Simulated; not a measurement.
# What Ba2Ge (model cell, started as cuprite) distorts into

Which phase does Ba2Ge (model cell, started as cuprite) fall into along its unstable mode, and how much energy does it gain?

Method: DFT PBEsol, scalar-relativistic, plane waves, PAW.

The structure was built from a prototype and need not be the compound's stable phase.

**1. The starting structure**

It takes space group Pn-3m (No. 224, cubic). The conventional cell has a = 7.104 Å, b = 7.104 Å, c = 7.104 Å, α = 90.00°, β = 90.00°, γ = 90.00°. Nearest to Ge lie 4 Ba at 3.08 Å. Nearest to Ba lie 2 Ge at 3.08 Å. Farther neighbours are not listed.

**2. Phonons on a q mesh**

The cell comes from relaxations at this level that are not shown. Stability and thermal properties need the whole zone. Linear response on a 2×2×2 q mesh gives force constants as far as a supercell of that size would.

Input file input.yaml:

```yaml
crystal:
  lattice:
    - [7.1039125546, 0.0, 0.0]
    - [0.0, 7.1039125546, 0.0]
    - [0.0, 0.0, 7.1039125546]
  atoms:
    - { symbol: Ge, position: [0.0, 0.0, 0.0] }
    - { symbol: Ge, position: [0.5, 0.5, 0.5] }
    - { symbol: Ba, position: [0.25, 0.25, 0.25] }
    - { symbol: Ba, position: [0.75, 0.75, 0.25] }
    - { symbol: Ba, position: [0.75, 0.25, 0.75] }
    - { symbol: Ba, position: [0.25, 0.75, 0.75] }
kpoints:
  mp_grid: { grid: [6, 6, 6] }
hamiltonian:
  xc: pbesol
scf:
  occupations: { method: methfessel_paxton, width: 0.2 }
output:
  eigenvalues: true
phonons:
  method: dfpt
  qmesh: [2, 2, 2]
  temperatures: { t_max: 1000, t_step: 50 }
  qpath:
    path:
      - [[0.0, 0.0, 0.0], [0.0, 0.5, 0.0], [0.5, 0.5, 0.0], [0.0, 0.0, 0.0], [0.5, 0.5, 0.5], [0.0, 0.5, 0.0]]
      - [[0.5, 0.5, 0.5], [0.5, 0.5, 0.0]]
    npoints: 10
```

Launch:

```
> dft run input.yaml --threads 8 --pin off --max-ram 14336MiB --backend cpu --events-out ev --progress --plain --runs-dir out
```

Numbers of over 12 decimals in the logs are rounded to 6 here.

The program printed:

```text
Warning: phonons: the dynamical matrix that this run interpolates holds no multipole term above the dipole-dipole one, and a site of this crystal is no centre of inversion, so its interpolated transverse optical and acoustic branches and sound speeds can stay off near Gamma, and the density of states and the thermodynamics with them. What a run solves at a wave vector of phonons.qpoints, Gamma apart, where the deck admits one, is free of this, and under fd what a larger phonons.supercell samples
Engine: dft, aarch64-unknown-linux-gnu
Pseudopotentials: kind: paw
Pseudopotential: Ge, paw, valence charge 14, recommended cutoff 420 eV (normal), Ge.paw
Pseudopotential: Ba, paw, valence charge 10, recommended cutoff 420 eV (normal), Ba.paw
Functional definition: PBEsol
  exchange = pbesol_x
  correlation = pbesol_c
Crystal: 6 atoms, lattice volume = 358.503 Å³
Basis set: ecut = 420 eV, 6979 PW (Γ), exchange–correlation on 96×96×96 points (8 copies of the dense FFT grid, shifted against one another)
Bands: 41, of which v1, the nominal top of the filled ones, is band 34 counted from 1 (33 counted from 0)
Symmetry: 48 space group operations
k-points: 20 of 216
Non-local potential: Ge, projectors of the file, l = 0: 2, l = 1: 2, l = 2: 3, l = 3: 1
Non-local potential: Ba, projectors of the file, l = 0: 3, l = 1: 2, l = 2: 2, l = 3: 2
PAW form: soft (Blöchl's): semilocal exchange-correlation on the pseudo side does not see the compensation charge
PAW frozen core: Ge, regenerated for the run's functional, and the local potential with it (the file was generated under x = pbe(κ = 0.804, μ = 0.219515), c = pbe(β = 0.066725))
PAW frozen core: Ba, regenerated for the run's functional, and the local potential with it (the file was generated under x = pbe(κ = 0.804, μ = 0.219515), c = pbe(β = 0.066725))
PAW one-centre angular grid: Ge, 590 points (default); XC on 64 Gauss nodes
PAW one-centre angular grid: Ba, 194 points (default); XC on 64 Gauss nodes
Initial density: superposition of atomic densities (neutral atoms: chi_scale 0, normalization atom), corrected by the library's trained network
Initial wavefunctions: pseudopotential atomic-orbital guess
Functional: x = pbesol(κ = 0.804, μ = 0.123457), c = pbesol(β = 0.046)
SCF iter   1: F=—  HF=-31956.668657 eV  |F-HF|=—  |Δ(HF+E_count)|=         —  Δρ=1.82e-3  dr2=1.70e-2  ethr=1.77e-3  ⟨swp⟩=9.5  Hψ=3850  notcnv=0
preconditioner: auto → Kerker (q_TF=auto, 2.068 Å⁻¹)  [metal: Δε(μ)=0.052 eV  Ē_g=3.276 eV  σ=0.200 eV  W_gap=0.21  n_scr=56 (ndim 8)  ℏωp=7.8 eV  f_vac=0.000  D(μ)=8.63/eV (n_scr^D=56)]
SCF iter   2: F=—  HF=-31956.665507 eV  |F-HF|=—  |Δ(HF+E_count)|=   3.15e-3  S|Δr|=    0.00e0  Δρ=1.15e-3  dr2=8.62e-3  ethr=2.49e-5  ⟨swp⟩=2.2  Hψ=1634  notcnv=0
SCF iter   3: F=—  HF=-31956.666006 eV  |F-HF|=—  |Δ(HF+E_count)|=   4.98e-4  S|Δr|=    0.00e0  Δρ=4.36e-4  dr2=1.59e-3  ethr=1.27e-5  ⟨swp⟩=2.3  Hψ=1512  notcnv=0
SCF iter   4: F=—  HF=-31956.666037 eV  |F-HF|=—  |Δ(HF+E_count)|=   3.14e-5  S|Δr|=    0.00e0  Δρ=2.50e-4  dr2=4.58e-4  ethr=2.34e-6  ⟨swp⟩=2.0  Hψ=1300  notcnv=0
SCF iter   5: F=—  HF=-31956.666049 eV  |F-HF|=—  |Δ(HF+E_count)|=   1.25e-5  S|Δr|=    0.00e0  Δρ=8.60e-5  dr2=3.85e-5  ethr=6.73e-7  ⟨swp⟩=2.0  Hψ=1419  notcnv=0
SCF iter   6: F=—  HF=-31956.666051 eV  |F-HF|=—  |Δ(HF+E_count)|=   1.38e-6  S|Δr|=    0.00e0  Δρ=2.81e-5  dr2=7.00e-6  ethr=5.66e-8  ⟨swp⟩=2.0  Hψ=1429  notcnv=0
SCF iter   7: F=—  HF=-31956.666047 eV  |F-HF|=—  |Δ(HF+E_count)|=   3.79e-6  S|Δr|=    0.00e0  Δρ=8.36e-6  dr2=6.26e-7  ethr=1.03e-8  ⟨swp⟩=2.0  Hψ=948  notcnv=0
SCF iter   8: F=—  HF=-31956.666188 eV  |F-HF|=—  |Δ(HF+E_count)|=   1.41e-4  S|Δr|=    0.00e0  Δρ=2.75e-6  dr2=5.95e-8  ethr=9.20e-10  ⟨swp⟩=2.0  Hψ=954  notcnv=0
SCF iter   9: F=—  HF=-31956.666188 eV  |F-HF|=—  |Δ(HF+E_count)|=   1.18e-9  S|Δr|=    0.00e0  Δρ=5.61e-7  dr2=2.30e-9  ethr=8.74e-11  ⟨swp⟩=2.9  Hψ=1498  notcnv=0
SCF iter  10: F=—  HF=-31956.666188 eV  |F-HF|=—  |Δ(HF+E_count)|=  1.60e-10  S|Δr|=    0.00e0  Δρ=1.24e-7  dr2=9.72e-11  ethr=3.39e-12  ⟨swp⟩=3.0  Hψ=1596  notcnv=0
SCF iter  11: F=-31956.666188 eV  HF=-31956.666188 eV  |F-HF|=3.64e-12  |Δ(HF+E_count)|=  3.64e-11  S|Δr|=    0.00e0  Δρ=3.30e-8  dr2=4.77e-12  ethr=1.00e-12  ⟨swp⟩=7.1  Hψ=4810  notcnv=0
SCF 1 converged in 11 iterations: F = -31956.666188 eV  dr2 = 4.77e-12
  greatest PAW one-centre occupation: 0.998 electrons in one spin orbital (limit 2), on the Ge atom at site 1 (counted from 0), in its partial waves of l = 2
Initial density: read from a saved state, or passed on in memory by an earlier SCF of this step, an earlier step, the calling program or the single point that the run made first
iter 1 solved again at ethr=2.55e-7 eV; its pass at ethr=3.10e-3 eV (dr2=1.73e-4 eV) is discarded
SCF iter   1: F=—  HF=-31956.666055 eV  |F-HF|=—  |Δ(HF+E_count)|=         —  Δρ=4.55e-7  dr2=1.80e-9  ethr=2.55e-7  ⟨swp⟩=5.2  Hψ=6610  notcnv=0
eigensolver tolerance schedule: the retry pair's looser diagonalisation over-reported the residual by 96376.30 of it (diagonalisation noise at an unbounded share of the residual, at the tolerance the schedule requests for it); recorded, not acted on — ethr = c·dr2/N_el stays at c = 1.0e-1
preconditioner: auto → Kerker (q_TF=auto, 2.068 Å⁻¹)  [metal: Δε(μ)=0.054 eV  Ē_g=3.281 eV  σ=0.200 eV  W_gap=0.22  n_scr=56 (ndim 8)  ℏωp=7.8 eV  f_vac=0.000  D(μ)=8.57/eV (n_scr^D=56)]
SCF iter   2: F=—  HF=-31956.666188 eV  |F-HF|=—  |Δ(HF+E_count)|=   1.33e-4  S|Δr|=    0.00e0  Δρ=2.25e-7  dr2=6.02e-10  ethr=2.64e-12  ⟨swp⟩=4.8  Hψ=2470  notcnv=0
SCF iter   3: F=—  HF=-31956.666188 eV  |F-HF|=—  |Δ(HF+E_count)|=  8.00e-11  S|Δr|=    0.00e0  Δρ=1.38e-7  dr2=1.95e-10  ethr=1.00e-12  ⟨swp⟩=1.6  Hψ=838  notcnv=0
SCF iter   4: F=—  HF=-31956.666188 eV  |F-HF|=—  |Δ(HF+E_count)|=  4.37e-11  S|Δr|=    0.00e0  Δρ=1.16e-7  dr2=1.16e-10  ethr=1.00e-12  ⟨swp⟩=1.0  Hψ=820  notcnv=0
SCF iter   5: F=—  HF=-31956.666188 eV  |F-HF|=—  |Δ(HF+E_count)|=  3.64e-12  S|Δr|=    0.00e0  Δρ=8.35e-8  dr2=6.14e-11  ethr=1.00e-12  ⟨swp⟩=1.0  Hψ=820  notcnv=0
SCF iter   6: F=—  HF=-31956.666188 eV  |F-HF|=—  |Δ(HF+E_count)|=  3.64e-12  S|Δr|=    0.00e0  Δρ=5.26e-8  dr2=1.09e-11  ethr=1.00e-12  ⟨swp⟩=1.6  Hψ=836  notcnv=0
SCF iter   7: F=-31956.666188 eV  HF=-31956.666188 eV  |F-HF|=2.55e-11  |Δ(HF+E_count)|=  3.64e-12  S|Δr|=    0.00e0  Δρ=3.76e-8  dr2=7.73e-12  ethr=1.00e-12  ⟨swp⟩=2.5  Hψ=1561  notcnv=0
SCF 2 converged in 7 iterations: F = -31956.666188 eV  dr2 = 7.73e-12
phonons: the bands overlap, so this run is a metal and interpolates without the dipole-dipole term. If the crystal is really an insulator or semiconductor, its LO-TO splitting is missing
NSCF: frozen V_eff on 20 k-points
NSCF: frozen V_eff on 68 k-points
DFPT response loops at q = (0, 0, 0) (fractional): preconditioner auto → Kerker (q_TF=auto, 2.068 Å⁻¹) (partly filled bands, converged f_vac=0.000); β = 1.00, the filter's whole step (`scf.mixing.beta` (0.50) is not read by the response loops under this deck's `scf.mixing.preconditioner`; to damp them name `kerker` or `kerker_dos`, under which they read `scf.mixing.beta`, and type it under 1.00, their step now; both keys bind the ground state too); Broyden in place of MSR1
NSCF: frozen V_eff on 224 k-points
DFPT response loops at q = (0, 0, -0.5) (fractional): mixed as the last ones told, above
NSCF: frozen V_eff on 224 k-points
DFPT response loops at q = (0, -0.5, -0.5) (fractional): mixed as the last ones told, above
NSCF: frozen V_eff on 136 k-points
DFPT response loops at q = (-0.5, -0.5, -0.5) (fractional): mixed as the last ones told, above
SCF converged after 11 iterations
Stability not checked: this state was not tested for a lower state beside it, because cold or Methfessel-Paxton smearing, or corrected tetrahedra, fill the levels in a way that the test cannot read (fill_not_monotonic; see scf.lower_state_search)
Free energy (F): -31956.666188 eV
Harris-Foulkes:  -31956.666188 eV  (|F-HF|=3.64e-12)
Internal energy: -31956.674132 eV  (E = F + TS)
E sigma→0 (E₀):  -31956.668174 eV
Entropy (-TS):   0.007944 eV (1.324 meV/atom)
Fermi energy:    4.377378 eV
--- Per-component energies (eV) ---
  E_band       = -770.153200
  E_kinetic    = 891.179041
  E_local      = -8364.970414  (includes V_loc(G=0)·N_el)
  E_nonlocal   = 1068.770553
  E_hartree    = 3531.905166
  E_xc         = -811.252571
  E_vxc        = -663.445825  (∫ρ·V_xc dr)
  E_paw        = -24515.056071  (= ΣΔE_a)
  E_vpaw       = -765.497410  (= ΣTr[D̂ρ^β])
  E_aug_tail   = 0.000605  (compensation charges beyond the density's cutoff)
  E_ewald      = -3759.692046
  E_core_change = 2.441605  (= ΣΔE_core)
  E_smearing   = 0.007944  (= −TS)
  E_closure    = 0.000000  (closes the sum)
  Σ components = -31956.666188   (vs F -31956.666188, Δ=0.00e0)
--- Band table (eV; the first three rows and the last of 20) ---
  k-point 0: bands = [... 30 lower, 2.8569, 3.0863, 4.8313, 4.8313, 5.0596, 5.0596, 5.0596, 5.3003, ... 3 higher]
  k-point 1: bands = [... 30 lower, 2.9501, 3.1472, 4.6410, 4.6946, 4.6946, 4.8800, 5.1964, 5.3018, ... 3 higher]
  k-point 2: bands = [... 30 lower, 3.2148, 3.2804, 4.1833, 4.1833, 4.4662, 4.8480, 5.0218, 5.5062, ... 3 higher]
  k-point 19: bands = [... 30 lower, 2.9650, 4.1974, 4.1974, 4.1974, 4.6166, 4.6166, 4.6166, 5.9874, ... 3 higher]
--- Phonons (Γ-DFPT): 2 representative perturbations + reference (Σ response iterations 6) ---
  ASR residual: 6.891e-5 → 0.000e0 eV/Å²; symmetrization residual: 6.486e-6 eV/Å²
  ASR residual per site (eV/Å²): 6.89e-5 6.89e-5 5.37e-5 5.37e-5 5.37e-5 5.37e-5
  Γ frequencies (cm⁻¹): -62.05 -62.05 -62.05 0.00 0.00 0.00 26.21 26.21 26.21 41.55 41.55 107.62 111.33 111.33 111.33 153.32 153.32 153.32
--- Phonons (arbitrary-q DFPT): 4 irreducible q on the 2×2×2 mesh ---
  q = [0.0000, 0.0000, 0.0000] (star 1, of the zone-centre solve; hermiticity 4.35e-6, symmetrization 2.36e-12): -62.05 -62.05 -62.05 -0.00 0.00 0.00 26.21 26.21 26.21 41.55 41.55 107.62 111.33 111.33 111.33 153.32 153.32 153.32
  q = [0.0000, 0.0000, -0.5000] (star 3, 4 solved perturbations in 284 linear systems a pass and spin channel, the states on 112 of 216 k-point pairs; hermiticity 3.76e-6, symmetrization 1.36e-8): -40.55 -40.55 -24.19 -24.19 -22.99 -22.99 15.66 15.66 32.66 32.66 53.80 53.80 105.03 105.03 133.13 133.13 155.18 155.18
  q = [0.0000, -0.5000, -0.5000] (star 3, 4 solved perturbations in 284 linear systems a pass and spin channel, the states on 112 of 216 k-point pairs; hermiticity 2.53e-6, symmetrization 2.93e-9): -35.40 -35.40 -34.86 -34.86 -23.32 -23.32 -7.12 -7.12 30.79 30.79 60.12 60.12 104.48 104.48 136.19 136.19 153.65 153.65
  q = [-0.5000, -0.5000, -0.5000] (star 1, 2 solved perturbations in 108 linear systems a pass and spin channel, the states on 68 of 216 k-point pairs; hermiticity 1.00e-6, symmetrization 1.76e-9): -40.81 -40.81 -30.92 -30.92 -30.92 -28.09 -28.09 -28.09 39.35 39.35 39.35 103.82 103.82 103.82 108.50 154.94 154.94 154.94
  sum rule: each row above includes the acoustic sum rule's correction from the zone centre's row sums; it moved no ω² by more than (0.51 cm⁻¹)²
  mesh force constants: q→R imaginary residual 2.47e-17; ASR residual 6.891e-5 → 0.000e0 eV/Å²; symmetrization residual 3.109e-15 eV/Å²
  interpolated dispersion: 62 rows × 18 modes
  density of states and harmonic sums: on the 10×10×10 q-mesh, interpolated from the force constants of a 2×2×2 supercell (no non-analytic term)
  largest difference from the sums on the solved wave vectors: F 3.07e-1 eV, S 3.77e-4 and C_V 7.04e-5 eV/K
  zero-point energy: 0.062022 eV/cell   skipped modes (ω ≤ 0): 347, of them read as no rigid motion or as one in doubt: 344 (6.181e0 modes/cell left out, lowest -62.05 cm⁻¹)   left out of the sums: 3.44e-1 of the cell's modes: C_V's classical limit lies that fraction below 3 k_B per atom; for a crystal, a wire or a layer, F and S can be off by more, and a phonons.interpolated_qmesh denser along its periods is the remedy for the sampling
```

The job ended after 3.3 min (8 threads of Arm Neoverse V2, shared host; peak memory 4.8 GiB; 26 min of CPU time).

The column dr2 measures how far the density is from self-consistency, as an energy; F and HF (Harris–Foulkes) agree once it is small.

This step gave:

| Item | Value |
| --- | --- |
| volume per atom | 59.75 Å³ |
| gap on the k-mesh | 0 eV |
| sum-rule residual before enforcement | 6.89e-5 eV/Å² |
| lowest frequency on the path | -62.05 cm⁻¹ |
| point group | m-3m |
| highest frequency on the path or at a solved wavevector | 155.2 cm⁻¹ |
| highest optical mode at the zone centre (no LO-TO term) | 153.3 cm⁻¹ |
| lowest optical zone-centre mode | -62.05 cm⁻¹ |
| lowest mode on the q mesh (acoustic modes at Γ apart) | -62.05 cm⁻¹ |

Frequencies (cm⁻¹) solved at each irreducible wavevector; negative means imaginary. Frequencies by wavevector, by row:

```csv
q in reciprocal lattice units,star,mode 1,mode 2,mode 3,mode 4,mode 16,mode 17,mode 18
0 0 0,1,-62,-62,-62,0,153.3,153.3,153.3
0 0 -0.5,3,-40.5,-40.5,-24.2,-24.2,133.1,155.2,155.2
0 -0.5 -0.5,3,-35.4,-35.4,-34.9,-34.9,136.2,153.7,153.7
-0.5 -0.5 -0.5,1,-40.8,-40.8,-30.9,-30.9,154.9,154.9,154.9
```

Interpolated from a 2×2×2 q mesh. The phonon branches at the labelled points (cm⁻¹):

```csv
point,branch 1,branch 2,branch 3,branch 4,branch 15,branch 16,branch 17,branch 18
Γ,-62,-62,-62,0,111,153,153,153
halfway,-54,-54,-52,-5,121,147,154,154
X,-41,-41,-24,-24,133,133,155,155
halfway,-39,-39,-34,-34,135,135,154,154
M,-35,-35,-35,-35,136,136,154,154
halfway,-55,-48,-38,-21,126,145,153,154
Γ,-62,-62,-62,0,111,153,153,153
halfway,-49,-49,-22,-22,125,146,154,154
R,-41,-41,-31,-31,108,155,155,155
halfway,-42,-40,-31,-29,126,145,154,155
X,-41,-41,-24,-24,133,133,155,155
jump to R,-41,-41,-31,-31,108,155,155,155
halfway,-39,-38,-33,-33,121,149,154,154
M,-35,-35,-35,-35,136,136,154,154
```

Symmetry leaves 4 wavevectors to solve. The lowest mode among them, the acoustic zeros apart, lies at Γ and is imaginary, 62.0i cm⁻¹, so the energy falls along it.

**3. The mode frozen in, largest atomic shift 0 Å**

The mode followed lies at Γ with frequency 62.0i cm⁻¹ and is 3-fold degenerate, the softest among the wavevectors solved. At small amplitude the distorted cell has space group no. 160 by a symmetry search on the positions. The undistorted cell that holds it gives the zero of energy on the same k mesh.

input.yaml, the sections that differ from step 2:

```yaml
output:
  forces: true
  stress: true
  eigenvalues: true
# crystal, kpoints, hamiltonian, scf: as in step 2
# phonons: removed
```

The program printed:

```text
[...]
Crystal: 6 atoms, lattice volume = 358.503 Å³
Basis set: ecut = 420 eV, 6979 PW (Γ), exchange–correlation on 96×96×96 points (8 copies of the dense FFT grid, shifted against one another)
Bands: 41, of which v1, the nominal top of the filled ones, is band 34 counted from 1 (33 counted from 0)
Symmetry: 48 space group operations
[...]
k-points: 20 of 216
[...]
k-point 0: bands = [... 30 lower, 2.8569, 3.0864, 4.8313, 4.8313, 5.0597, 5.0597, 5.0597, 5.3003, ... 3 higher]
  k-point 1: bands = [... 30 lower, 2.9502, 3.1472, 4.6410, 4.6946, 4.6946, 4.8800, 5.1964, 5.3018, ... 3 higher]
  k-point 2: bands = [... 30 lower, 3.2148, 3.2804, 4.1833, 4.1833, 4.4662, 4.8480, 5.0219, 5.5062, ... 3 higher]
  k-point 19: bands = [... 30 lower, 2.9651, 4.1975, 4.1975, 4.1975, 4.6166, 4.6166, 4.6166, 5.9874, ... 3 higher]
[key lines of the parts left out:]
SCF converged after 8 iterations
Free energy (F): -31956.666188 eV
Fermi energy:    4.377415 eV
P = ⅓ Tr σ = 0.0030 GPa (0.030 kbar)
```

The job ended after 2.3 s (8 threads; peak memory 1.2 GiB).

This step gave:

```
pressure                         : 0.002981 GPa
energy from the undistorted cell : 0 meV/atom
```

The run ends at a pressure of 0.00 GPa.

**4. The mode frozen in, largest atomic shift 0.6 Å**

The atoms are moved along the unstable eigenvector, the largest shift by 0.6 Å, with the cell fixed.

input.yaml, the sections that differ from step 3:

```yaml
crystal:
  lattice:
    - [7.1039125546, 0.0, 0.0]
    - [0.0, 7.1039125546, 0.0]
    - [0.0, 0.0, 7.1039125546]
  atoms:
    - { symbol: Ge, position: [-0.0487632919, -0.0487632919, 0.0487632919] }
    - { symbol: Ge, position: [0.4512367081, 0.4512367081, 0.5487632919] }
    - { symbol: Ba, position: [0.262895053, 0.262895053, 0.1881798232] }
    - { symbol: Ba, position: [0.7139699292, 0.7139699292, 0.2860300708] }
    - { symbol: Ba, position: [0.8118201768, 0.262895053, 0.737104947] }
    - { symbol: Ba, position: [0.262895053, 0.8118201768, 0.737104947] }
# kpoints, hamiltonian, scf, output: as in step 3
```

The program printed:

```text
[...]
Crystal: 6 atoms, lattice volume = 358.503 Å³
Basis set: ecut = 420 eV, 6979 PW (Γ), exchange–correlation on 96×96×96 points (8 copies of the dense FFT grid, shifted against one another)
Bands: 41, of which v1, the nominal top of the filled ones, is band 34 counted from 1 (33 counted from 0)
Symmetry: 6 space group operations
[...]
k-points: 32 of 216 (time reversal used)
[...]
k-point 0: bands = [... 30 lower, 3.0975, 3.3262, 4.2000, 4.2436, 4.2436, 5.1171, 5.1171, 5.7135, ... 3 higher]
  k-point 1: bands = [... 30 lower, 3.1789, 3.4074, 4.0038, 4.2021, 4.4799, 5.1378, 5.1525, 5.5747, ... 3 higher]
  k-point 2: bands = [... 30 lower, 3.4013, 3.4192, 3.9859, 4.0482, 4.6540, 5.1122, 5.1747, 5.3904, ... 3 higher]
  k-point 31: bands = [... 30 lower, 3.3570, 3.8444, 3.9348, 3.9348, 4.6374, 4.9347, 4.9347, 5.8683, ... 3 higher]
[key lines of the parts left out:]
SCF converged after 9 iterations
Free energy (F): -31957.197835 eV
Fermi energy:    4.401588 eV
P = ⅓ Tr σ = -1.3397 GPa (-13.397 kbar)
```

Elapsed: 5 s, on 8 threads; peak memory 1.1 GiB; 37 s of CPU time.

This step gave:

- pressure: -1.340 GPa
- energy from the undistorted cell: -88.77 meV/atom

The energy, extrapolated to zero smearing, is -88.77 meV/atom against the undistorted cell.

The run ends at a pressure of -1.34 GPa, with forces up to 1.1 eV/Å.

**5. Energy along the mode, all amplitudes (two of the runs are shown above)**

An imaginary frequency means negative curvature, so the energy should fall and then rise again as anharmonic terms take over.

This step gave:

| Item | Value |
| --- | --- |
| depth at the lowest point sampled | 88.77 meV/atom |
| largest atomic shift at that point | 0.6 Å |

The energy from the parent by largest atomic shift:

```csv
largest atomic shift (Å),energy from the parent (meV/atom)
0.000,0
0.040,-0.88
0.080,-3.48
0.140,-10.3
0.220,-23.5
0.320,-43.8
0.450,-69.4
0.600,-88.8
```

Displacement at unit largest shift by atom:

```csv
atom,x (Å),y (Å),z (Å),size
Ge1,-0.577,-0.577,0.577,0.999
Ge2,-0.577,-0.577,0.577,0.999
Ba3,0.153,0.153,-0.732,0.763
Ba4,-0.427,-0.427,0.427,0.740
Ba5,0.732,0.153,-0.153,0.763
Ba6,0.153,0.732,-0.153,0.763
```

The lowest of the steps tried is the last one, at 0.6 Å, 88.8 meV/atom below the parent; the bottom of the well need not coincide with a step.

(Part 1 of 2 ends here.)

[Logs are printed without paths, hosts, clocks, repeated set-up lines and the standing remarks that a program may print on its own settings, such as how far it seeks lower states.]

[Hosts, paths, dates, database ids (printed as entryN), source tags and the programs' standing remarks are cut or masked in the printed files.]
